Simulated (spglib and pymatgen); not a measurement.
A powder of Sc2Ge2O7 is cubic.

Simulated powder pattern, Fe Kα, λ = 1.93735 Å (kinematic, ideal powder, no thermal factors, no anomalous dispersion; the 18 strongest lines at most, above 1 %, up to 2θ = 90°):

```
2θ (°)  I/Imax (%)
------  ----------
20.08           13
39.00           13
40.81          100
47.48           17
63.07          4.1
69.41           53
73.09          2.2
82.60          2.0
83.77           39
88.43          7.3
```

**Question.** Assign Miller indices and find the cell.

**Answer.** With 1/d² = (h² + k² + l²)/a², the values of sin²θ stand in the ratios 3 : 11 : 12 : 16 : 27 : 32 : 35 : 43 : 44 : 48. Centring F, a = 9.6238 Å, b = 9.6238 Å, c = 9.6238 Å, α = 90.00°, β = 90.00°, γ = 90.00°. Lines: 20.08° (111), 39.00° (311), 40.81° (222), 47.48° (400), 63.07° (333)+(511), 69.41° (440), 73.09° (531), 82.60° (533), 83.77° (622), 88.43° (444). The structure behind the pattern has space group Fd-3m, origin choice 1 (No. 227); the lines alone need not fix it.

Structure: Materials Project mp-757450, relaxed with DFT. (spglib and pymatgen; tolerance 0.01 Å.)
